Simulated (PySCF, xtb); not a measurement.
Mo(NH)(F)2(Cl)2 (Cl2F2HMoN), SMILES [NH]=[Mo]([F])([F])([Cl])[Cl], multiplicity 1.

GFN2-xTB (xtb 6.7.1) at its own geometry gives an orbital gap of 2.73 eV and a dipole moment of 0.34 D.

Geometry: PBE-D3(BJ)/def2-SVP. The multiplicity is an assumed one; no other spin state was optimised. The structure was generated by enumeration; whether it is a known compound was not checked. The def2 effective core potentials stand for the cores of Mo; spin–orbit coupling is left out.

### Question
What does CAM-B3LYP/def2-TZVP run with PySCF give? (Estimate from the structure and the level; the computed values follow.)

### Answer
gap 6.80 eV (levels -10.59 and -3.79 eV), dipole 3.31 D.
